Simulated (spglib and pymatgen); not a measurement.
## Sr2Ta2O7 structure problem

```
CELL_PARAMETERS angstrom
      1.98079   -13.67705     0.00000
      1.98079    13.67705     0.00000
      0.00000     0.00000     5.71109
ATOMIC_POSITIONS crystal
  Sr 0.44690 0.55310 0.23710
  Sr 0.55310 0.44690 0.73710
  Sr 0.28640 0.71360 0.75030
  Sr 0.71360 0.28640 0.25030
  Ta 0.94500 0.05500 0.73940
  Ta 0.05500 0.94500 0.23940
  Ta 0.84050 0.15950 0.24390
  Ta 0.15950 0.84050 0.74390
  O  0.20750 0.79250 0.51090
  O  0.79250 0.20750 0.01090
  O  0.10100 0.89900 0.48790
  O  0.89900 0.10100 0.98790
  O  0.64910 0.35090 0.73930
  O  0.35090 0.64910 0.23930
  O  0.54680 0.45320 0.23670
  O  0.45320 0.54680 0.73670
  O  0.00180 0.99820 0.49530
  O  0.99820 0.00180 0.99530
  O  0.90270 0.09730 0.47190
  O  0.09730 0.90270 0.97190
  O  0.79520 0.20480 0.48760
  O  0.20480 0.79520 0.98760
```

Write the same structure as an XYZ file.


```xyz
22
Lattice="1.9808 -13.6770 0.0000 1.9808 13.6770 0.0000 0.0000 0.0000 5.7111" Properties=species:S:1:pos:R:3 pbc="T T T"
Sr     1.9808     1.4525     1.3541
Sr     1.9808    -1.4525     4.2096
Sr     1.9808     5.8428     4.2850
Sr     1.9808    -5.8428     1.4295
Ta     1.9808   -12.1726     4.2228
Ta     1.9808    12.1726     1.3672
Ta     1.9808    -9.3141     1.3929
Ta     1.9808     9.3141     4.2485
O      1.9808     8.0011     2.9178
O      1.9808    -8.0011     0.0623
O      1.9808    10.9143     2.7864
O      1.9808   -10.9143     5.6420
O      1.9808    -4.0785     4.2222
O      1.9808     4.0785     1.3667
O      1.9808    -1.2802     1.3518
O      1.9808     1.2802     4.2074
O      1.9808    13.6278     2.8287
O      1.9808   -13.6278     5.6842
O      1.9808   -11.0155     2.6951
O      1.9808    11.0155     5.5506
O      1.9808    -8.0749     2.7847
O      1.9808     8.0749     5.6403
```

Coordinates from mp-13664 of the Materials Project (computed, not measured). (spglib and pymatgen; tolerance 0.01 Å.)
